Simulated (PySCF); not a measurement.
Gas-phase reaction: SiH4 + 3 Si ⇌ 4 SiH

Computed with PySCF (xtb for GFN2) and rigid-rotor harmonic-oscillator thermochemistry at 1 bar. The comparison is the NASA 1993 polynomial table, which mixes measured and estimated data. † marks an energy on the PBE0/def2-TZVP geometry and frequencies; other levels use their own. Open shells (unrestricted): Si (multiplicity 3), SiH (multiplicity 2); the rest are closed-shell singlets. GFN2 has no spin-polarisation term. Spin-orbit splitting is ignored; it lowers the true energy and changes the entropy of Si, SiH. The table's entry may be an old estimate for SiH (not checked at source).

GFN2-xTB gives ΔH°(298 K) = 15.4 kJ.

**Question.** What does ωB97X-V/def2-TZVP† give, and where does the table lie?

**Answer.** ωB97X-V/def2-TZVP†: 87.1 kJ. Table: 122.4 kJ.
